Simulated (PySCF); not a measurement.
Gas-phase reaction: 2 BI3 + O3 → 3 I2 + B2O3

Method: PySCF energies (xtb for GFN2) plus ideal-gas RRHO corrections (1 bar). † marks an energy on the PBE0/def2-TZVP geometry and frequencies; other levels use their own. MP2 freezes the core. All species are closed-shell singlets. I: scalar-relativistic def2 core potential, no spin-orbit coupling. MP2 isn't extrapolated to the basis-set limit. Strong static correlation: O3. Warning, point group unlike the PBE0 one: B2O3 (GFN2-xTB).

PBE0/def2-QZVP† gives ΔH°(298 K) = -820 kJ.

Q: What do MP2/def2-SVP†, GFN2-xTB, ωB97M-V/def2-TZVP† give?

A: MP2/def2-SVP†: -785 kJ; GFN2-xTB: -1012 kJ; ωB97M-V/def2-TZVP†: -854 kJ. For scale, ΔH°(298 K) is -820 kJ at this level, -854 kJ at ωB97M-V/def2-TZVP†, and runs from -1083 to -709 kJ over the 18 levels computed.
